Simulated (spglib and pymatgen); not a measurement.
## SnH8(NCl3)2 structure problem

```
SnH8(NCl3)2
1.0
    0.00000     4.99452     4.99452
    4.99452     0.00000     4.99452
    4.99452     4.99452     0.00000
Sn H N Cl
1 8 2 6
Cartesian
  0.00000   0.00000   0.00000
  1.90531   3.08921   1.90531
  8.08373   6.89983   8.08373
  6.89983   6.89983   6.89983
  3.08921   3.08921   3.08921
  3.08921   1.90531   1.90531
  6.89983   8.08373   8.08373
  8.08373   8.08373   6.89983
  1.90531   1.90531   3.08921
  2.49726   2.49726   2.49726
  7.49178   7.49178   7.49178
  4.99452   2.44632   4.99452
  4.99452   7.54272   4.99452
  7.54272   4.99452   4.99452
  2.44632   4.99452   4.99452
  4.99452   4.99452   2.44632
  4.99452   4.99452   7.54272
```

Compute the reciprocal basis b1, b2, b3 (a_i·b_j = 2π δ_ij).

rows in 1/Å:
```
-0.6290   0.6290   0.6290
 0.6290  -0.6290   0.6290
 0.6290   0.6290  -0.6290
```

Zone volume 0.9955 Å⁻³.

Reduce the Γ-centred 6×6×6 Monkhorst–Pack mesh by symmetry and time reversal: how many points are left?

16 of 216.

Give a standard band path and its points in this reciprocal basis.

Several could match; the one computed here: the path of Hinuma et al. (seekpath, lattice type cF2): Γ–X, X–U, K–Γ, Γ–L, L–W, W–X.

```
point      k1      k2      k3
-----  ------  ------  ------
Γ      0.0000  0.0000  0.0000
X      0.5000  0.0000  0.5000
U      0.6250  0.2500  0.6250
K      0.3750  0.3750  0.7500
L      0.5000  0.5000  0.5000
W      0.5000  0.2500  0.7500
```

Coordinates from mp-23763 of the Materials Project (computed, not measured). (spglib and pymatgen; tolerance 0.01 Å.)
